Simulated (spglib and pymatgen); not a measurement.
Space group P-3m1 (No. 164); a = b = 4.2544 Å, c = 6.9108 Å, α = β = 90.00°, γ = 120.00°

| atom | site | symmetry | x | y | z |
|---|---|---|---|---|---|
| Nd | 1a | -3m. | 0.0000 | 0.0000 | 0.0000 |
| Al | 2d | 3m. | 0.6667 | 0.3333 | 0.3605 |
| Ge | 2d | 3m. | 0.3333 | 0.6667 | 0.2687 |

In the conventional cell, repeated periodically, the Ge atom at (0.3333, 0.6667, 0.2687) of the first cell is removed; no atom relaxes.

**Question.** What space group results, and how do the sites split?

**Answer.** Trigonal, point group 3m (order 6, from 12), Pearson symbol hP4. Sites in one of the equivalent settings:

Space group P3m1 (No. 156); a = b = 4.254 Å, c = 6.911 Å, α = β = 90.00°, γ = 120.00°

| atom | site | symmetry | x | y | z |
|---|---|---|---|---|---|
| Nd | 1a | 3m. | 0.0000 | 0.0000 | 0.0000 |
| Al | 1c | 3m. | 0.6667 | 0.3333 | 0.3605 |
| Al | 1b | 3m. | 0.3333 | 0.6667 | 0.6395 |
| Ge | 1c | 3m. | 0.6667 | 0.3333 | 0.7313 |

The structure is the DFT-relaxed one (GGA, GGA+U or r2SCAN) of Materials Project entry mp-10581. (spglib and pymatgen; tolerance 0.01 Å.)
